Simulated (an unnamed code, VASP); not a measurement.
## TaInCu (TaInCu in the AlB2 type) in two plane-wave programs

Aim: how closely do two programs agree when they are given the same cell, functional and k mesh? The cell is generated by rule, not measured, and may not be a known phase. The cell is taken from a series of runs on this material, whose earlier steps may have relaxed, scaled, displaced or heated it; both programs get it as it stands.

Program: the unnamed code. Level of theory: plane waves, with VASP 6.6.1 beside it; PBEsol. Results are calculated unless marked as measured.

The structure was built from a prototype and need not be the compound's stable phase.

### Step 1. Starting point

The structure is hexagonal, space group P-6m2 (No. 187). Conventional cell: a = 3.949 Å, b = 3.949 Å, c = 4.146 Å, α = 90.00°, β = 90.00°, γ = 120.00°. Nearest to Ta lie 6 In at 3.08 Å and 6 Cu at 3.08 Å. Nearest to In lie 3 Cu at 2.28 Å and 6 Ta at 3.08 Å. Cu has 3 In at 2.28 Å and 6 Ta at 3.08 Å nearest. Farther neighbours are not listed.

Structure file:

```
Ta In Cu
1.0
     3.94887    0.00000    0.00000
    -1.97444    3.41983    0.00000
     0.00000    0.00000    4.14632
Ta In Cu
1 1 1
Direct
  0.00000 0.00000 0.00000
  0.33333 0.66667 0.50000
  0.66667 0.33333 0.50000
```

### Step 2. VASP: single point, PBEsol

With cell and atoms fixed, the geometry can't cause a difference; cores, projectors, grids and the points listed under the comparison can.

Lines of VASP's logs that name or quote its potential files are left out.

INCAR reads:

```
SYSTEM = TaInCu
PREC = Accurate
ENCUT = 600
EDIFF = 1E-06
NELM = 120
ISMEAR = 0
SIGMA = 0.1
LREAL = .FALSE.
ALGO = Normal
GGA = PS
NBANDS = 23
LASPH = .TRUE.
LORBIT = 11
LWAVE = .FALSE.
LCHARG = .FALSE.
ISIF = 2
GGA_COMPAT = .FALSE.
```

POSCAR reads:

```
TaInCu
1.0
    3.9488700000      0.0000000000      0.0000000000
   -1.9744400000      3.4198300000      0.0000000000
    0.0000000000      0.0000000000      4.1463200000
Ta In Cu
1 1 1
Direct
    0.0000000000      0.0000000000      0.0000000000
    0.3333333333      0.6666666667      0.5000000000
    0.6666666667      0.3333333333      0.5000000000
```

KPOINTS reads:

```
Automatic mesh
0
Gamma
6 6 4
0 0 0
```

Potentials, in the order of the species: Ta_pv, In_d and Cu (PBE family, release 64).

Command:

```sh
mpirun -np 1 vasp_std
```

Numbers of over 12 decimals in the logs are rounded to 6 here.

Log:

```text
[banner, memory and clock lines left out]
running    1 mpi-ranks, on    1 nodes
 distrk:  each k-point on    1 cores,    1 groups
 distr:  one band on    1 cores,    1 groups

 POSCAR found type information on POSCAR TaInCu
 POSCAR found :  3 types and       3 ions
|                                                                             |
|               ----> ADVICE to this user running VASP <----                  |
|                                                                             |
|     You enforced a specific xc type in the INCAR file but a different       |
|     [... a line on the potential file left out ...]
|     I HOPE YOU KNOW WHAT YOU ARE DOING!                                     |
|                                                                             |

 LDA part: xc-table for (Slater+PW92), standard interpolation
 POSCAR, INCAR and KPOINTS ok, starting setup
 FFT: planning ... GRIDC
 FFT: planning ... GRID_SOFT
 FFT: planning ... GRID
 WAVECAR not read
 entering main loop
       N       E                     dE             d eps       ncg     rms          rms(c)
DAV:   1     0.311490541038E+03    0.31149E+03   -0.18727E+04   982   0.230E+03
DAV:   2     0.310355102156E+01   -0.30839E+03   -0.30123E+03   973   0.477E+02
DAV:   3    -0.190817608241E+02   -0.22185E+02   -0.21610E+02  1248   0.145E+02
DAV:   4    -0.197819645078E+02   -0.70020E+00   -0.69788E+00  1107   0.258E+01
DAV:   5    -0.198131029217E+02   -0.31138E-01   -0.31130E-01  1534   0.548E+00    0.140E+01
DAV:   6    -0.183403511559E+02    0.14728E+01   -0.23248E+01  1137   0.106E+02    0.712E+00
DAV:   7    -0.173058008596E+02    0.10346E+01   -0.73432E+00  1374   0.644E+01    0.365E+00
DAV:   8    -0.172149680771E+02    0.90833E-01   -0.55076E-01  1218   0.146E+01    0.111E+00
DAV:   9    -0.172077685196E+02    0.71996E-02   -0.38302E-02  1332   0.206E+00    0.720E-01
DAV:  10    -0.172053478252E+02    0.24207E-02   -0.13749E-02  1284   0.303E+00    0.209E-01
DAV:  11    -0.172048009961E+02    0.54683E-03   -0.32591E-03  1376   0.139E+00    0.255E-02
DAV:  12    -0.172048114135E+02   -0.10417E-04   -0.17347E-04  1468   0.162E-01    0.252E-02
DAV:  13    -0.172048077954E+02    0.36181E-05   -0.10291E-05  1198   0.545E-02    0.380E-03
DAV:  14    -0.172048079684E+02   -0.17301E-06   -0.97666E-07   630   0.198E-02
   1 F= -.17204808E+02 E0= -.17197853E+02  d E =-.139101E-01
```

Parts of OUTCAR (step 2):

```text
ion  position               nearest neighbor table
   1  0.000  0.000  0.000-   3 3.08   3 3.08   2 3.08   2 3.08   2 3.08   3 3.08   2 3.08   3 3.08
                             3 3.08   3 3.08   2 3.08   2 3.08
   2  0.333  0.667  0.500-   3 2.28   3 2.28   3 2.28   1 3.08   1 3.08   1 3.08   1 3.08   1 3.08
                             1 3.08
   3  0.667  0.333  0.500-   2 2.28   2 2.28   2 2.28   1 3.08   1 3.08   1 3.08   1 3.08   1 3.08
                             1 3.08

  LATTYP: Found a hexagonal cell.
 ALAT       =     3.9488700000
 C/A-ratio  =     1.0500016460

 Subroutine GETGRP returns: Found 12 space group operations
 (whereof 12 operations were pure point group operations)

The static configuration has the point symmetry D_3h.

 Found     21 irreducible k-points:

   k-points           NKPTS =     21   k-points in BZ     NKDIM =     21   number of bands    NBANDS=     23

   dimension x,y,z NGX =    32 NGY =   32 NGZ =   36
   dimension x,y,z NGXF=    64 NGYF=   64 NGZF=   72

   ENCUT  =  600.0 eV  44.10 Ry    6.64 a.u.   7.89  7.89  8.28*2*pi/ulx,y,z

   NELECT =      35.0000    total number of electrons

 k-points in reciprocal lattice and weights: Automatic mesh
   0.00000000  0.00000000  0.00000000       0.007
   0.16666667  0.00000000  0.00000000       0.042
   0.33333333  0.00000000  0.00000000       0.042
   0.50000000  0.00000000  0.00000000       0.021
   0.16666667  0.16666667  0.00000000       0.042
   0.33333333  0.16666667  0.00000000       0.083
   0.33333333  0.33333333  0.00000000       0.014
   0.00000000  0.00000000  0.25000000       0.014
   0.16666667  0.00000000  0.25000000       0.083
[...]
0.33333333  0.16666667  0.50000000       0.083
   0.33333333  0.33333333  0.50000000       0.014

 average (electrostatic) potential at core
       1 -36.7324       2 -93.7989       3 -64.7325

 E-fermi :   6.6995

 k-point     1 :       0.0000    0.0000    0.0000
  band No.  band energies     occupation
    ...
     13       3.4918      2.00000
     14       3.4918      2.00000
     15       5.9402      2.00000
     16       6.2396      2.00000
     17       6.2396      2.00000
     18       6.9214      0.00170
     19       7.8736      0.00000
     20       7.8736      0.00000
     21      11.5621      0.00000
     22      13.0581      0.00000
    ...

 k-point     2 :       0.1667    0.0000    0.0000
  band No.  band energies     occupation
    ...
     14       3.4863      2.00000
     15       5.6800      2.00000
     16       6.1065      2.00000
     17       6.1707      2.00000
     18       6.4475      1.99963
     19       7.8685      0.00000
     20       9.2350      0.00000
     21       9.8567      0.00000
     22      10.9224      0.00000
     23      11.9401      0.00000

 k-point     3 :       0.3333    0.0000    0.0000
  band No.  band energies     occupation
    ...
     13       3.2867      2.00000
     14       3.4755      2.00000
     15       4.3937      2.00000
     16       5.8211      2.00000
     17       6.2024      2.00000
     18       6.9380      0.00075
     19       7.8583      0.00000
     20       8.5635      0.00000
     21       9.1884      0.00000
     22      11.1069      0.00000
    ...

  Total        3.0062188      3.0062334     -7.7267011     -0.0000044      0.0000000      0.0000000
  in kB       86.0183295     86.0187452   -221.0876699     -0.0001258      0.0000000      0.0000000
  external PRESSURE =     -16.3501984 kB  Pullay stress =       0.0000000 kB

  energy-cutoff  :      600.00
  volume of cell :       55.99
      direct lattice vectors                 reciprocal lattice vectors
     3.948870000  0.000000000  0.000000000     0.253237002  0.146206468  0.000000000
    -1.974440000  3.419830000  0.000000000     0.000000000  0.292412196  0.000000000
     0.000000000  0.000000000  4.146320000     0.000000000  0.000000000  0.241177719

 POSITION                                       TOTAL-FORCE (eV/Angst)
 -----------------------------------------------------------------------------------
      0.00000      0.00000      0.00000         0.000000      0.000000      0.000000
     -0.00000      2.27989      2.07316        -0.000000     -0.000000      0.000000
      1.97443      1.13994      2.07316        -0.000000      0.000000      0.000000
 -----------------------------------------------------------------------------------
    total drift:                               -0.000091     -0.000136     -0.000000

  FREE ENERGIE OF THE ION-ELECTRON SYSTEM (eV)
  ---------------------------------------------------
  free  energy   TOTEN  =       -17.2048079684 eV

  energy  without entropy=      -17.1908979116  energy(sigma->0) =      -17.19785294

 total charge
# of ion       s       p       d       tot
------------------------------------------
    1        0.242   6.067   2.151   8.460
    2        0.912   1.032   9.916  11.860
    3        0.511   0.503   9.193  10.207
--------------------------------------------------
tot          1.665   7.601  21.260  30.527

[... 3 further parts left out ...]
```

This run has no spin polarisation. Its electron count is odd, so without a moment it is a metal by construction. The k-mesh is coarse for a metal.

### Step 3. The unnamed code: single point, PBEsol

The unnamed code runs on its PAW soft_1 files.

The same cell, functional, mesh and smearing now go to the unnamed code, which takes its cutoff from its data sets.

input.yaml reads:

```yaml
crystal:
  lattice:
    - [3.94887, 0.0, 0.0]
    - [-1.97444, 3.41983, 0.0]
    - [0.0, 0.0, 4.14632]
  atoms:
    - { symbol: Ta, position: [0.0, 0.0, 0.0] }
    - { symbol: In, position: [0.33333333, 0.66666667, 0.5] }
    - { symbol: Cu, position: [0.66666667, 0.33333333, 0.5] }
kpoints:
  mp_grid: { grid: [6, 6, 4] }
hamiltonian:
  xc: pbesol
  pseudopotentials: { kind: paw, paw: { folder: soft_1 }, xc_functional: pbe }
scf:
  occupations: { method: gaussian, width: 0.1 }
output:
  forces: true
  stress: true
  eigenvalues: true
```

Command:

```sh
dft run input.yaml --threads 4 --pin off --max-ram 12288MiB --backend cpu --events-out ev --progress --plain --runs-dir out
```

Log:

```text
Engine: dft, x86_64-unknown-linux-gnu
Pseudopotentials: kind: paw
Pseudopotential: Ta, paw, valence charge 13, recommended cutoff 420 eV (normal), soft_1/Ta.paw
Pseudopotential: In, paw, valence charge 13, recommended cutoff 420 eV (normal), soft_1/In.paw
Pseudopotential: Cu, paw, valence charge 19, recommended cutoff 420 eV (normal), soft_1/Cu.paw
Functional definition: PBEsol
  exchange = pbesol_x
  correlation = pbesol_c
Crystal: 3 atoms, lattice volume = 55.994 Å³
Basis set: ecut = 420 eV, 1105 PW (Γ), exchange–correlation on 54×54×60 points (8 copies of the dense FFT grid, shifted against one another)
Bands: 27, of which v1, the nominal top of the filled ones, is band 23 counted from 1 (22 counted from 0)
Symmetry: 12 space group operations
Space group: P-6m2 (ITA 187), of the structure as read, at distance tolerance 3.8e-5 Å
k-points: 21 of 144 (time reversal used)
Non-local potential: Ta, projectors of the file, l = 0: 3, l = 1: 2, l = 2: 2, l = 3: 1
Non-local potential: In, projectors of the file, l = 0: 2, l = 1: 2, l = 2: 2, l = 3: 1
Non-local potential: Cu, projectors of the file, l = 0: 3, l = 1: 2, l = 2: 3, l = 3: 1
PAW form: soft (Blöchl's): semilocal exchange-correlation on the pseudo side does not see the compensation charge
PAW frozen core: Ta, regenerated for the run's functional, and the local potential with it (the file was generated under x = pbe(κ = 0.804, μ = 0.219515), c = pbe(β = 0.066725))
PAW frozen core: In, regenerated for the run's functional, and the local potential with it (the file was generated under x = pbe(κ = 0.804, μ = 0.219515), c = pbe(β = 0.066725))
PAW frozen core: Cu, regenerated for the run's functional, and the local potential with it (the file was generated under x = pbe(κ = 0.804, μ = 0.219515), c = pbe(β = 0.066725))
PAW one-centre angular grid: Ta, 590 points (default); XC on 64 Gauss nodes
PAW one-centre angular grid: In, 590 points (default); XC on 64 Gauss nodes
PAW one-centre angular grid: Cu, 590 points (default); XC on 64 Gauss nodes
Initial density: superposition of atomic densities (chi_scale 0.1, normalization cell, long waves kept (reshape's long-wave potential 0.00 eV rms))
Initial wavefunctions: pseudopotential atomic-orbital guess
Functional: x = pbesol(κ = 0.804, μ = 0.123457), c = pbesol(β = 0.046)
SCF iter   1: F=—  HF=-21924.001870 eV  |F-HF|=—  |Δ(HF+E_count)|=         —  Δρ=4.55e-1  dr2=9.19e1  ethr=3.10e-3  ⟨swp⟩=5.2  Hψ=2043  notcnv=0
preconditioner: auto → Kerker (q_TF=auto, 2.631 Å⁻¹)  [metal: Δε(μ)=0.024 eV  Ē_g=8.397 eV  σ=0.100 eV  W_gap=0.14  n_scr=20 (ndim 8)  ℏωp=26.7 eV  f_vac=0.000  D(μ)=5.53/eV (n_scr^D=70)]
SCF iter   2: F=—  HF=-21920.701908 eV  |F-HF|=—  |Δ(HF+E_count)|=    3.30e0  Δρ=2.12e-1  dr2=2.24e1  ethr=3.10e-3  ⟨swp⟩=2.1  Hψ=1260  notcnv=0  defer=2
SCF iter   3: F=—  HF=-21919.560630 eV  |F-HF|=—  |Δ(HF+E_count)|=    1.14e0  Δρ=9.29e-2  dr2=5.27e0  ethr=3.10e-3  ⟨swp⟩=2.0  Hψ=919  notcnv=0  defer=2
SCF iter   4: F=—  HF=-21919.188690 eV  |F-HF|=—  |Δ(HF+E_count)|=   3.72e-1  Δρ=4.28e-2  dr2=1.22e0  ethr=3.10e-3  ⟨swp⟩=2.0  Hψ=782  notcnv=0  defer=2
SCF iter   5: F=—  HF=-21919.052500 eV  |F-HF|=—  |Δ(HF+E_count)|=   1.36e-1  Δρ=1.46e-2  dr2=1.49e-1  ethr=2.72e-3  ⟨swp⟩=2.0  Hψ=730  notcnv=0  defer=3
SCF iter   6: F=—  HF=-21919.030708 eV  |F-HF|=—  |Δ(HF+E_count)|=   2.18e-2  Δρ=5.69e-3  dr2=1.64e-2  ethr=3.31e-4  ⟨swp⟩=1.3  Hψ=667  notcnv=0  defer=3
SCF iter   7: F=—  HF=-21919.029767 eV  |F-HF|=—  |Δ(HF+E_count)|=   9.41e-4  Δρ=1.15e-3  dr2=4.10e-4  ethr=3.64e-5  ⟨swp⟩=1.8  Hψ=746  notcnv=0  defer=3
SCF iter   8: F=—  HF=-21919.029884 eV  |F-HF|=—  |Δ(HF+E_count)|=   1.17e-4  Δρ=1.09e-3  dr2=5.93e-4  ethr=9.12e-7  ⟨swp⟩=1.8  Hψ=735  notcnv=0  defer=3
SCF iter   9: F=—  HF=-21919.029809 eV  |F-HF|=—  |Δ(HF+E_count)|=   7.46e-5  Δρ=2.34e-4  dr2=2.79e-5  ethr=9.12e-7  ⟨swp⟩=1.9  Hψ=644  notcnv=0  defer=3
SCF iter  10: F=—  HF=-21919.029803 eV  |F-HF|=—  |Δ(HF+E_count)|=   6.25e-6  Δρ=7.00e-5  dr2=2.55e-6  ethr=6.20e-8  ⟨swp⟩=2.1  Hψ=664  notcnv=0  defer=3
SCF iter  11: F=—  HF=-21919.029803 eV  |F-HF|=—  |Δ(HF+E_count)|=   2.42e-7  Δρ=3.65e-5  dr2=6.87e-7  ethr=5.68e-9  ⟨swp⟩=2.0  Hψ=747  notcnv=0  defer=3
SCF iter  12: F=-21919.029803 eV  HF=-21919.029803 eV  |F-HF|=8.77e-8  |Δ(HF+E_count)|=   9.70e-8  Δρ=1.23e-5  dr2=8.64e-8  ethr=2.22e-10  ⟨swp⟩=3.7  Hψ=1962  notcnv=0
SCF 1 converged in 12 iterations: F = -21919.029803 eV  dr2 = 8.64e-8
  greatest PAW one-centre occupation: 1.000 electrons in one spin orbital (limit 2), on the Cu atom at site 2 (counted from 0), in its partial waves of l = 0
SCF converged after 12 iterations
Free energy (F): -21919.029803 eV
Harris-Foulkes:  -21919.029803 eV  (|F-HF|=8.77e-8)
Internal energy: -21919.016160 eV  (E = F + TS)
E sigma→0 (E₀):  -21919.022982 eV
Entropy (-TS):   -0.013642 eV (-4.547 meV/atom)
Fermi energy:    14.037149 eV
--- Per-component energies (eV) ---
  E_band       = -564.718992
  E_kinetic    = 874.094628
  E_local      = -7349.356302  (includes V_loc(G=0)·N_el)
  E_nonlocal   = 1209.867751
  E_hartree    = 3117.337930
  E_xc         = -528.433788
  E_vxc        = -411.221291  (∫ρ·V_xc dr)
  E_paw        = -14097.862908  (= ΣΔE_a)
  E_vpaw       = -1122.807573  (= ΣTr[D̂ρ^β])
  E_aug_tail   = 0.001257  (compensation charges beyond the density's cutoff)
  E_ewald      = -5145.320547
  E_core_change = 0.655819  (= ΣΔE_core)
  E_smearing   = -0.013642  (= −TS)
  E_closure    = -0.000000  (closes the sum)
  Σ components = -21919.029803   (vs F -21919.029803, Δ=0.00e0)
--- Forces (eV/Å), atoms counted from 1 ---
  atom   1  Ta     0.00000000    -0.00000000     0.00000000
  atom   2  In     0.00000000    -0.00000000     0.00000000
  atom   3  Cu    -0.00000000     0.00000000     0.00000000
  max |Σ_I F_I| component: 1.57e-16 eV/Å
--- Stress (GPa, compression-positive) ---
        8.360093      -0.000000       0.000000
       -0.000000       8.360093       0.000000
        0.000000       0.000000     -22.226814
  P = ⅓ Tr σ = -1.8355 GPa (-18.355 kbar)
--- Band table (eV; the first three rows and the last of 21) ---
  k-point 0: bands = [... 19 lower, 13.2839, 13.5749, 13.5749, 14.2443, 15.2166, 15.2166, 18.9051, 20.3485]
  k-point 1: bands = [... 19 lower, 11.7013, 14.0076, 14.0076, 14.5417, 14.9236, 14.9236, 19.6420, 19.6420]
  k-point 2: bands = [... 19 lower, 11.2623, 14.5691, 14.5691, 14.6804, 14.6804, 15.0137, 18.6447, 18.6447]
  k-point 20: bands = [... 19 lower, 11.1597, 12.0924, 12.6360, 13.0022, 15.4656, 15.7010, 17.6358, 17.6534]
```

It took 0.75 s on 4 threads of Intel Xeon Platinum 8559C (Emerald Rapids), shared host; peak memory 0.41 GiB.

The run ends at a pressure of -1.84 GPa.

### Step 4. Side by side

Known differences besides the potentials themselves: the data sets hold 45 valence electrons in the unnamed code (on its PAW soft_1 files) and 35 in VASP; the cutoff is 420 eV in the unnamed code and 600 eV in VASP; the unnamed code makes its cores anew for this functional, VASP keeps those of its PBE data sets. Total energies have different zeros and are not compared.

Compared:

```csv
quantity,unnamed code,VASP,difference
pressure (GPa),-1.84,-1.64,-0.20
```

### Step 5. What came out

* difference in pressure (single point, PBEsol): -0.20 GPa

**Reading.** The difference in pressure is -0.20 GPa (single point, PBEsol), within the 1 GPa picked in this series as the mark of a large difference. The data sets hold unlike numbers of valence electrons (45 in the unnamed code and 35 in VASP), so part of the differences may come from the potentials. How closely two codes agree says nothing of how well the functional describes the real material.

[Lines on the potential files, build, host, timing and source positions are cut from VASP's logs without a mark.]

[Logs are printed without paths, hosts, clocks, repeated set-up lines and the standing remarks that a program may print on its own settings, such as how far it seeks lower states.]

[Hosts, paths, dates, database ids (printed as entryN), source tags and the programs' standing remarks are cut or masked in the printed files.]

[VASP runs that did not converge can be left out without a line of their own.]
